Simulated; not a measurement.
Li2O (antifluorite type), a model cell with F and charge-balancing vacancies on random sites, cell Li60O28F4, with the crystal as the starting point [in the run: part of the species diffused; mean temperature 1244 K (target 1300 K); density 1.78 g/cm³, volume +11 % from the start crystal's; Γ point only, which a denser mesh shifts by 0.0 GPa in pressure and 0.00 eV/Å in forces]. 

Problem. Sketch as numbers the mass-weighted velocity spectrum (vibrational or phonon density of states, unit area over THz) that r2SCAN gives.

Solution. 
| f (THz) | total | F | Li | O |
|---|---|---|---|---|
| 0.5 | 0.003 | 0.000 | 0.003 | 0.000 |
| 2.0 | 0.009 | 0.001 | 0.007 | 0.002 |
| 3.4 | 0.029 | 0.003 | 0.020 | 0.006 |
| 4.8 | 0.046 | 0.007 | 0.029 | 0.010 |
| 6.2 | 0.060 | 0.007 | 0.030 | 0.023 |
| 7.6 | 0.068 | 0.003 | 0.036 | 0.030 |
| 9.1 | 0.066 | 0.002 | 0.036 | 0.029 |
| 10.5 | 0.072 | 0.001 | 0.041 | 0.031 |
| 11.9 | 0.066 | 0.001 | 0.039 | 0.025 |
| 13.3 | 0.058 | 0.000 | 0.040 | 0.017 |
| 14.8 | 0.047 | 0.000 | 0.036 | 0.011 |
| 16.2 | 0.045 | 0.000 | 0.036 | 0.009 |
| 17.6 | 0.041 | 0.000 | 0.034 | 0.006 |
| 19.0 | 0.032 | 0.000 | 0.026 | 0.005 |
| 20.4 | 0.021 | 0.000 | 0.018 | 0.003 |
| 21.9 | 0.013 | 0.000 | 0.011 | 0.002 |
| 23.3 | 0.008 | 0.000 | 0.007 | 0.001 |
| 24.7 | 0.005 | 0.000 | 0.004 | 0.001 |
| 26.1 | 0.003 | 0.000 | 0.003 | 0.001 |
| 27.5 | 0.003 | 0.000 | 0.002 | 0.000 |
| 29.0 | 0.002 | 0.000 | 0.001 | 0.000 |
| 30.4 | 0.001 | 0.000 | 0.001 | 0.000 |
| 31.8 | 0.001 | 0.000 | 0.001 | 0.000 |
| 33.2 | 0.001 | 0.000 | 0.001 | 0.000 |
| 34.7 | 0.001 | 0.000 | 0.000 | 0.000 |
Each row is the mean over a bin 1.4 THz wide; the run resolves 0.6 THz.
